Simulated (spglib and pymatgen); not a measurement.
# KCrClO3 in P2₁/c

Space group P2₁/c (No. 14); a = 8.3895 Å, b = 7.4217 Å, c = 7.9321 Å, α = γ = 90.00°, β = 92.01°

```tsv
atom	site	symmetry	x	y	z
K	4e	1	0.3236	0.1424	0.3663
Cr	4e	1	0.7221	0.1217	0.1263
Cl	4e	1	0.0584	0.7793	0.3588
O	4e	1	0.2753	0.0106	0.0368
O	4e	1	0.2904	0.4994	0.2042
O	4e	1	0.5724	0.2618	0.1109
```

Question: Expand the sites to the full conventional cell.

Answer: 24 atoms, in fractional coordinates:

```csv
atom,x,y,z
K,0.3236,0.1424,0.3663
K,0.3236,0.3576,0.8663
K,0.6764,0.6424,0.1337
K,0.6764,0.8576,0.6337
Cr,0.2779,0.6217,0.3737
Cr,0.2779,0.8783,0.8737
Cr,0.7221,0.1217,0.1263
Cr,0.7221,0.3783,0.6263
Cl,0.0584,0.7207,0.8588
Cl,0.0584,0.7793,0.3588
Cl,0.9416,0.2207,0.6412
Cl,0.9416,0.2793,0.1412
O,0.2753,0.0106,0.0368
O,0.2753,0.4894,0.5368
O,0.7247,0.5106,0.4632
O,0.7247,0.9894,0.9632
O,0.2904,0.0006,0.7042
O,0.2904,0.4994,0.2042
O,0.7096,0.5006,0.7958
O,0.7096,0.9994,0.2958
O,0.4276,0.7382,0.8891
O,0.4276,0.7618,0.3891
O,0.5724,0.2382,0.6109
O,0.5724,0.2618,0.1109
```

Coordinates from mp-23082 of the Materials Project (computed, not measured). By spglib and pymatgen, symprec 0.01 Å.
